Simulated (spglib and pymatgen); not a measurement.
Space group R-3, hexagonal axes (No. 148); a = b = 8.8986 Å, c = 17.5134 Å, α = β = 90.00°, γ = 120.00°

```csv
atom,site,symmetry,x,y,z
La,3a,-3.,0.0000,0.0000,0.0000
La,6c,3.,0.0000,0.0000,0.1968
La,18f,1,0.0672,0.4123,0.2599
Ir,18f,1,0.3162,0.0486,0.0952
```

Task: Which lines does a powder of this crystal give with Cu Kα radiation (λ = 1.54184 Å)?

Result: Simulated powder pattern, Cu Kα, λ = 1.54184 Å (kinematic, ideal powder, no thermal factors, no anomalous dispersion; the 30 strongest lines at most, above 1 %, up to 2θ = 90°):

```csv
2θ (°),d (Å),I/Imax (%),hkl
12.55,7.054,34,(1 0 -1 1)
19.96,4.449,29,(1 1 -2 0)
25.17,3.539,16,(1 1 -2 3)+(2 -1 -1 3)
27.98,3.189,15,(0 1 -1 5)
30.63,2.919,49,(0006)
31.13,2.873,37,(2 1 -3 1)+(3 -1 -2 1)
32.39,2.764,94,(1 2 -3 2)+(3 -2 -1 2)
34.61,2.592,13,(2 0 -2 5)
34.93,2.569,98,(3 0 -3 0)
36.83,2.441,100,(1 1 -2 6)+(2 -1 -1 6)
37.07,2.425,65,(3 -1 -2 4)+(2 1 -3 4)
40.27,2.240,13,(1 2 -3 5)+(3 -2 -1 5)
42.61,2.122,21,(4 -3 -1 1)
43.59,2.076,15,(4 -1 -3 2)+(3 1 -4 2)
47.13,1.928,21,(3 0 -3 6)+(0 3 -3 6)
47.33,1.921,16,(4 -3 -1 4)+(1 3 -4 4)
49.99,1.825,18,(4 -1 -3 5)+(3 1 -4 5)
51.66,1.769,16,(4 -2 -2 6)+(2 2 -4 6)
52.27,1.750,20,(3 -2 -1 8)+(1 2 -3 8)
52.83,1.733,16,(2 3 -5 2)+(5 -3 -2 2)
56.10,1.639,11,(3 2 -5 4)+(5 -2 -3 4)
64.17,1.451,13,(2 4 -6 1)+(6 -4 -2 1)
64.91,1.437,13,(4 2 -6 2)+(6 -2 -4 2)
67.55,1.387,19,(1 1 -2 12)+(2 -1 -1 12)
67.82,1.382,14,(6 -4 -2 4)+(2 4 -6 4)
68.18,1.375,13,(2 3 -5 8)+(5 -3 -2 8)
68.65,1.367,11,(1 5 -6 2)+(6 -5 -1 2)
69.37,1.355,14,(4 -3 -1 10)+(1 3 -4 10)
71.49,1.320,10,(6 -1 -5 4)
73.01,1.296,11,(4 0 -4 10)
```

Structure: Materials Project mp-1104303, relaxed with DFT. Worked out with spglib and pymatgen to 0.01 Å.
